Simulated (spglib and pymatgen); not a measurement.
Total pair distribution g(r) of the ideal crystal, all pairs weighted alike, broadened by a Gaussian of σ = 0.08 Å:

```
r (Å) | g(r)
      2.4 |  0.00
      2.5 |  0.01
      2.6 | ## 0.47
      2.7 | ############### 3.59
      2.8 | ############################## 7.36
      2.9 | ################### 4.64
      3.0 | ### 0.83
      3.1 |  0.07
      3.2 | ## 0.38
      3.3 | ### 0.77
      3.4 | # 0.33
      3.5 |  0.03
      3.6 |  0.00
      3.7 |  0.00
      3.8 | # 0.17
      3.9 | ##### 1.27
      4.0 | ######## 2.05
      4.1 | ### 0.69
      4.2 |  0.05
      4.3 |  0.11
      4.4 | ### 0.62
      4.5 | ### 0.75
      4.6 | # 0.19
      4.7 | # 0.14
      4.8 | ###### 1.53
      4.9 | ################ 3.93
      5.0 | ########## 2.37
      5.1 | ## 0.45
      5.2 | ##### 1.13
      5.3 | ########## 2.38
      5.4 | ##### 1.16
      5.5 | ## 0.59
      5.6 | #### 1.02
      5.7 | ####### 1.61
      5.8 | ### 0.85
      5.9 |  0.10
      6.0 |  0.00
```

Q: Pick the candidate that matches the pair distribution.
A) Si2Rh3, P-3m1 (No. 164), a = b = 3.9695 Å, c = 5.0621 Å, α = β = 90.00°, γ = 120.00°
B) RhPb, P6/mmm (No. 191), a = b = 5.7149 Å, c = 4.4648 Å, α = β = 90.00°, γ = 120.00°
C) GeRh, Pnma (No. 62), a = 5.6727 Å, b = 3.2939 Å, c = 6.4575 Å, α = β = γ = 90.00°
D) PbSe, Fm-3m (No. 225), a = b = c = 6.1817 Å, α = β = γ = 90.00°

A: B, RhPb, P6/mmm (No. 191), a = b = 5.7149 Å, c = 4.4648 Å, α = β = 90.00°, γ = 120.00°

Other candidates: GeRh, DFT-relaxed, Materials Project mp-22239; Si2Rh3, DFT-relaxed, Materials Project mp-1207013; PbSe, DFT-relaxed, Materials Project mp-2201.

Coordinates from mp-442 of the Materials Project (computed, not measured). By spglib and pymatgen, symprec 0.01 Å.
